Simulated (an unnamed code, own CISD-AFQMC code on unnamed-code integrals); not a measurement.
H2BS, SMILES `[BH-]S` (lower singlet; H–B–S–H torsion 0°) (charge -1, multiplicity 1). This singlet lies 0.65 eV below the relaxed triplet at the level composite: frozen-core CCSD(T) with HF/aug-cc-pVQZ and the correlation energy extrapolated as X^-3 from aug-cc-pVTZ and aug-cc-pVQZ, plus phaseless AFQMC minus CCSD(T) in aug-cc-pVDZ // PBE0-D3(BJ)/def2-TZVPD (unnamed code).

Z-matrix (Å, degrees):
```
S
H 1 1.4058
B 1 1.7907 2 113.11
H 3 1.2208 1 110.76 2 -0.02
```
Charge -1, spin multiplicity 1.

Frozen-core energies in aug-cc-pVDZ from the unnamed code at a geometry from PBE0-D3(BJ)/def2-TZVPD; the HF reference has <S^2> = 0.00 (restricted, and unstable towards unrestricted orbitals) and the T1 diagnostic is 0.025.

```csv
level,energy (Ha),difference from CCSDT(Q) (mHa)
HF,-423.31620,293.43
MP2,-423.56316,46.47
CCSD,-423.59562,14.01
CCSD(T),-423.60750,2.14
CCSDT,-423.60871,0.92
"phaseless AFQMC, CISD trial (own CISD-AFQMC code on the unnamed code integrals; ±0.35 mHa)",-423.60807,1.56
CCSDT(Q),-423.60964,0.00
```
